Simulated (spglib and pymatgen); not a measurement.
```cif
data_B24Fe12Ni80
_chemical_formula_sum 'Fe12 Ni80 B24'
_space_group_name_H-M_alt 'Fm-3m'
_space_group_IT_number 225
_space_group_name_Hall '-F 4 2 3'
_cell_length_a 10.46641
_cell_length_b 10.46641
_cell_length_c 10.46641
_cell_angle_alpha 90.000
_cell_angle_beta 90.000
_cell_angle_gamma 90.000
loop_
_atom_site_label
_atom_site_type_symbol
_atom_site_symmetry_multiplicity
_atom_site_Wyckoff_symbol
_atom_site_fract_x
_atom_site_fract_y
_atom_site_fract_z
_atom_site_occupancy
Fe1 Fe 4 a 0.00000 0.00000 0.00000 1
Fe2 Fe 8 c 0.25000 0.25000 0.25000 1
Ni1 Ni 48 h 0.00000 0.16890 0.16890 1
Ni2 Ni 32 f 0.38270 0.38270 0.38270 1
B1 B 24 e 0.00000 0.00000 0.27202 1
```

Question: Do the factor-group analysis of the Γ-point phonons.

Answer: Point group m-3m, 29 atoms in the primitive cell, 87 modes. Γ = 3A1g + A2g + 4Eg + 4T1g + 6T2g + 2A2u + 2Eu + 9T1u + 4T2u. Acoustic: T1u. IR active: 8T1u. Raman active: 3A1g + 4Eg + 6T2g. Silent: A2g + 4T1g + 2A2u + 2Eu + 4T2u. (Labels as in phonopy's character tables, standard setting.)

The structure is the DFT-relaxed one (GGA, GGA+U or r2SCAN) of Materials Project entry mp-1193589. Worked out with spglib and pymatgen to 0.01 Å.
